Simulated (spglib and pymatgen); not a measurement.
Space group P2₁/m (No. 11); a = 6.152 Å, b = 7.453 Å, c = 8.146 Å, α = γ = 90.00°, β = 105.82°

```csv
atom,site,symmetry,x,y,z
Rb,2e,m,0.6775,0.2500,0.2945
Ge,2e,m,0.0641,0.7500,0.1125
Br,2e,m,0.3343,0.2500,0.8709
Br,4f,1,0.1873,0.5003,0.3196
```

Question: Do the factor-group analysis of the Γ-point phonons.

Answer: Point group 2/m, 10 atoms in the primitive cell, 30 modes. Γ = 9Ag + 6Bg + 6Au + 9Bu. Acoustic: Au + 2Bu. IR active: 5Au + 7Bu. Raman active: 9Ag + 6Bg. Silent: none. (Labels as in phonopy's character tables, standard setting.)

Structure: Materials Project mp-1120721, relaxed with DFT. (spglib and pymatgen; tolerance 0.01 Å.)
